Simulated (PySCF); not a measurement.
Gas-phase reaction: 4 SiHF + 4 SiH4 → 3 Si2H6 + 2 SiHF2

Computed with PySCF and rigid-rotor harmonic-oscillator thermochemistry at 1 bar. † marks an energy on the PBE0/def2-TZVP geometry and frequencies; other levels use their own. MP2 freezes the core. Open shells (unrestricted): SiHF2 (multiplicity 2); the rest are closed-shell singlets. B3LYP is the form with VWN-RPA correlation. SiHF, SiHF2: computed as isolated molecules; such fragments, hydroxides, amides, oligomers or adducts are transient or little studied in the gas. MP2 isn't extrapolated to the basis-set limit; its ΔH°(298 K) is -464.6 kJ in def2-SVP and -496.2 kJ in def2-TZVPP. The harmonic model lacks anharmonicity and excited electronic states, which grow with temperature; levels with a mode under 35 cm⁻¹ are left out. Internal rotation in Si2H6 is treated as a harmonic vibration of one conformer, which makes the entropy rough.

```tsv
level	ΔE electronic, kJ	ΔH°(298 K), kJ	ΔS°(298 K), J/K	ΔG°(1000 K), kJ
B3LYP/def2-TZVP†	-447	-421	-409	-30
MP2/def2-TZVPP†	-522	-496	-409	-105
PBE/def2-TZVP†	-524	-498	-409	-107
PBE0/def2-TZVP	-558	-532	-409	-141
ωB97M-V/def2-TZVP†	-438	-412	-409	-21
```
ΔH° is lowest at PBE0/def2-TZVP and highest at ωB97M-V/def2-TZVP†. No reference value is set beside these.
